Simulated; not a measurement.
H4BSi, SMILES `[BH-][SiH3]` (lower triplet) (charge -1, multiplicity 3). This triplet lies 0.26 eV below the relaxed singlet at the level frozen-core CCSD(T)/aug-cc-pVTZ // PBE0-D3(BJ)/def2-TZVPD.

Cartesian coordinates (Å):
```xyz
6

B      1.4159     0.4344    -0.0662
Si    -0.4619     0.0097     0.0244
H      2.4926    -0.0941    -0.1326
H     -0.9789    -0.8114     1.2027
H     -1.3643     1.2210     0.0992
H     -1.1033    -0.7596    -1.1275
```
Charge -1, spin multiplicity 3.

Give the natural occupations of the active orbitals, the CASSCF energy and the corrected energy for frozen-core fic-MRCISD+Q@CASSCF(12e,12o)/aug-cc-pVTZ // PBE0-D3(BJ)/def2-TZVPD.


| Property | Value |
|---|---|
| natural occupations | 1.99, 1.98, 1.98, 1.98, 1.98, 1.00, 1.00, 0.03, 0.02, 0.02, 0.02, 0.01 |
| CASSCF energy | -315.9472 Ha |
| corrected energy | -316.1568 Ha |
| weight of the reference | 0.913 |
